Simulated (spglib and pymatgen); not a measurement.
Simulated powder pattern, Cu Kα, λ = 1.54184 Å (kinematic, ideal powder, no thermal factors, no anomalous dispersion; the 14 strongest lines at most, above 1 %, up to 2θ = 90°):

```json
[
 {"2θ (°)": "24.94", "I/Imax (%)": "53"},
 {"2θ (°)": "25.96", "I/Imax (%)": "27"},
 {"2θ (°)": "36.31", "I/Imax (%)": "100"},
 {"2θ (°)": "36.41", "I/Imax (%)": "75"},
 {"2θ (°)": "37.17", "I/Imax (%)": "30"},
 {"2θ (°)": "41.64", "I/Imax (%)": "19"},
 {"2θ (°)": "41.87", "I/Imax (%)": "28"},
 {"2θ (°)": "43.19", "I/Imax (%)": "44"},
 {"2θ (°)": "45.40", "I/Imax (%)": "23"},
 {"2θ (°)": "58.27", "I/Imax (%)": "16"},
 {"2θ (°)": "59.80", "I/Imax (%)": "18"},
 {"2θ (°)": "60.13", "I/Imax (%)": "13"},
 {"2θ (°)": "61.72", "I/Imax (%)": "17"},
 {"2θ (°)": "72.77", "I/Imax (%)": "22"}
]
```

Question: To which candidate does the pattern belong?
A. Al(CoSi)2, P-3m1 (No. 164), a = b = 3.8894 Å, c = 4.5877 Å, α = β = 90.00°, γ = 120.00°
B. HoCoSi, Pnma (No. 62), a = 6.8633 Å, b = 4.1898 Å, c = 6.8187 Å, α = β = γ = 90.00°
C. HoCoSi2, Cmcm (No. 63), a = 3.9887 Å, b = 16.1781 Å, c = 3.9345 Å, α = β = γ = 90.00°
D. Ho(CoSi)2, I4/mmm (No. 139), a = b = 3.8409 Å, c = 9.6674 Å, α = β = γ = 90.00°

Answer: B, HoCoSi, Pnma (No. 62), a = 6.8633 Å, b = 4.1898 Å, c = 6.8187 Å, α = β = γ = 90.00°

Other candidates: HoCoSi2, DFT-relaxed, Materials Project mp-8743; Ho(CoSi)2, DFT-relaxed, Materials Project mp-5835; Al(CoSi)2, DFT-relaxed, Materials Project mp-10010.

Coordinates from mp-510688 of the Materials Project (computed, not measured). Worked out with spglib and pymatgen to 0.01 Å.
